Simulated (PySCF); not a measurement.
The group X on benzene 1,4 is varied. Gas-phase values, no solvent. One relaxed conformer stands for each flexible species; it need not be the lowest. Strings in code marks are SMILES.

All values below come from PBE-D3(BJ)/def2-SVP // B3LYP-D3(BJ)/def2-SVP (PySCF). Delta-SCF ions had no search for a lower state. Excitations are Tamm–Dancoff values on a coarser integration grid. The basis has no diffuse functions, so Rydberg states are missing or too high.

```json
[
 {"species": "X = fluoro", "adiabatic ionisation energy (no zero-point term) (eV)": "8.71", "S1–T1 gap (TDA) (eV)": "…", "vertical ionisation energy (Delta-SCF) (eV)": "8.92", "S1 oscillator strength": "0.044"},
 {"species": "X = ethynyl (`C#Cc1ccc(C#C)cc1`)", "adiabatic ionisation energy (no zero-point term) (eV)": "7.97", "S1–T1 gap (TDA) (eV)": "…", "vertical ionisation energy (Delta-SCF) (eV)": "8.08", "S1 oscillator strength": "0.000"},
 {"species": "X = trifluoromethyl", "adiabatic ionisation energy (no zero-point term) (eV)": "…", "S1–T1 gap (TDA) (eV)": "1.08", "vertical ionisation energy (Delta-SCF) (eV)": "9.95", "S1 oscillator strength": "0.005"},
 {"species": "X = formyl (`O=Cc1ccc(C=O)cc1` (O–C–C–C torsion 0°, C–C–C–O torsion 180°))", "adiabatic ionisation energy (no zero-point term) (eV)": "–", "S1–T1 gap (TDA) (eV)": "0.31", "vertical ionisation energy (Delta-SCF) (eV)": "–", "S1 oscillator strength": "…"},
 {"species": "X = boryl (`Bc1ccc(B)cc1`)", "adiabatic ionisation energy (no zero-point term) (eV)": "–", "S1–T1 gap (TDA) (eV)": "0.80", "vertical ionisation energy (Delta-SCF) (eV)": "–", "S1 oscillator strength": "0.033"},
 {"species": "X = hydroxy (`Oc1ccc(O)cc1` (H–O–C–C torsion 0°, C–C–O–H torsion -180°))", "adiabatic ionisation energy (no zero-point term) (eV)": "7.37", "S1–T1 gap (TDA) (eV)": "1.14", "vertical ionisation energy (Delta-SCF) (eV)": "…", "S1 oscillator strength": "0.070"}
]
```

**Question.** What belongs in the gaps?

**Answer.** 
- X = fluoro, S1–T1 gap (TDA) (eV): 1.05
- X = ethynyl (`C#Cc1ccc(C#C)cc1`), S1–T1 gap (TDA) (eV): 1.45
- X = trifluoromethyl, adiabatic ionisation energy (no zero-point term) (eV): 9.74
- X = formyl (`O=Cc1ccc(C=O)cc1` (O–C–C–C torsion 0°, C–C–C–O torsion 180°)), S1 oscillator strength: 0.000
- X = hydroxy (`Oc1ccc(O)cc1` (H–O–C–C torsion 0°, C–C–O–H torsion -180°)), vertical ionisation energy (Delta-SCF) (eV): 7.57
